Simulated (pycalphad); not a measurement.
All values are pycalphad results on the COST 507 light-alloy database (1999) (1 atm), not direct measurements. The data set is of 1999 and partly superseded. Diffusion is slow at the low end, where real alloys seldom reach equilibrium.

Molar enthalpy of Al-11.95Zr (wt.%) in equilibrium (SER reference):

| T (K) | H (kJ/mol) | phases |
|---|---|---|
| 1850 | 53.92 | LIQUID |
| 1775 | 51.51 | LIQUID |
| 1700 | 49.11 | LIQUID |
| 1625 | 46.71 | LIQUID |
| 1600 | 45.91 | LIQUID |
| 1575 | 45.11 | LIQUID |
| 1550 | 43.88 | LIQUID + AL3ZR |
| 1475 | 40.26 | LIQUID + AL3ZR |
| 1400 | 37.09 | LIQUID + AL3ZR |
| 1325 | 34.20 | LIQUID + AL3ZR |
| 1250 | 31.48 | LIQUID + AL3ZR |
| 1175 | 28.89 | LIQUID + AL3ZR |
| 1100 | 26.38 | LIQUID + AL3ZR |
| 1025 | 23.92 | LIQUID + AL3ZR |
| 950 | 21.49 | LIQUID + AL3ZR |
| 925 | 11.62 | FCC_A1 + AL3ZR |
| 900 | 10.78 | FCC_A1 + AL3ZR |
| 875 | 9.96 | FCC_A1 + AL3ZR |
| 800 | 7.58 | FCC_A1 + AL3ZR |
| 725 | 5.31 | FCC_A1 + AL3ZR |
| 650 | 3.12 | FCC_A1 + AL3ZR |
| 575 | 0.99 | FCC_A1 + AL3ZR |
| 500 | -1.07 | FCC_A1 + AL3ZR |

Cooling from 1575 K to 925 K, across the freezing range, releases 33.5 kJ/mol, or 1140 J/g. The slope is 32 J/(mol K) in the liquid and 34 J/(mol K) just below the solidus, where it includes any heat of precipitation. Liquidus 1570 K, solidus 934 K. Changes were sought between steps of 25 K, so a narrower field can be missed.

Database names, with the compositions (at.%) that they take in these runs: AL3ZR: Al 75 Zr 25. FCC_A1 is fcc.
